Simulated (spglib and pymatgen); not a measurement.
Dy2Si3Pd in P6₃/mmc

Space group P6₃/mmc (No. 194); a = 8.2160 Å, b = 8.2160 Å, c = 7.8813 Å, α = 90.00°, β = 90.00°, γ = 120.00°

```csv
atom,site,symmetry,x,y,z
Dy,6h,mm2,0.5118,0.0236,0.2500
Dy,2b,-6m2,0.0000,0.0000,0.2500
Si,12k,.m.,0.1657,0.3313,0.0016
Pd,4f,3m.,0.3333,0.6667,0.0445
```

All Dy atoms are moved by 0.15 Å along [111], the rest is kept.

Task: Give the symmetry of the changed crystal and its independent sites.

Result: Monoclinic, point group m (order 2, from 24), Pearson symbol mS48. (No energy is implied.) Sites in one of the equivalent settings:

Space group Cc (No. 9); a = 8.216 Å, b = 14.231 Å, c = 7.881 Å, α = β = γ = 90.00°

| atom | site | symmetry | x | y | z |
|---|---|---|---|---|---|
| Dy | 4a | 1 | 0.2808 | 0.2441 | 0.7632 |
| Dy | 4a | 1 | 0.2455 | 0.2559 | 0.2632 |
| Dy | 4a | 1 | 0.0132 | 0.4882 | 0.2632 |
| Dy | 4a | 1 | 0.0132 | 0.0000 | 0.2632 |
| Si | 4a | 1 | 0.2485 | 0.0828 | 0.0016 |
| Si | 4a | 1 | 0.2515 | 0.5828 | 0.4984 |
| Si | 4a | 1 | 0.0000 | 0.1657 | 0.5016 |
| Si | 4a | 1 | 0.0000 | 0.1657 | 0.9984 |
| Si | 4a | 1 | 0.2515 | 0.5828 | 0.0016 |
| Si | 4a | 1 | 0.2485 | 0.0828 | 0.4984 |
| Pd | 4a | 1 | 0.0000 | 0.6667 | 0.0445 |
| Pd | 4a | 1 | 0.0000 | 0.6667 | 0.4555 |

Coordinates from mp-1213111 of the Materials Project (computed, not measured). By spglib and pymatgen, symprec 0.01 Å.
